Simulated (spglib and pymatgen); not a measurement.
An unreduced description of a crystal follows.

```xyz
8
Lattice="3.3546 -3.6231 2.6232 4.3340 3.4440 -0.7857 -1.1067 2.5047 4.8748" Properties=species:S:1:pos:R:3 pbc="T T T"
Hg     2.2643     1.9410     3.3922
Hg     6.6620     0.5991     1.8736
Zr     5.0252     0.9905     4.5074
Zr     4.1547     4.2892     4.2180
Zr     1.9790     1.5944     0.2990
Zr     4.7080     3.0368     1.7807
Zr     2.8582    -0.7315     4.9002
Zr     3.6564    -0.2171     1.6106
```

Determine the space group and list the independent atoms.

Cubic, point group m-3m, Pearson symbol cP8, A15 (Cr3Si type) structure; the primitive cell holds 8 atoms. Sites, in one of the equivalent choices of origin:

Space group Pm-3n (No. 223); a = 5.591 Å, b = 5.591 Å, c = 5.591 Å, α = 90.00°, β = 90.00°, γ = 90.00°

```csv
atom,site,symmetry,x,y,z
Zr,6c,-4m.2,0.0000,0.5000,0.2500
Hg,2a,m-3.,0.0000,0.0000,0.0000
```

The structure is the DFT-relaxed one (GGA, GGA+U or r2SCAN) of Materials Project entry mp-1630. By spglib and pymatgen, symprec 0.01 Å.
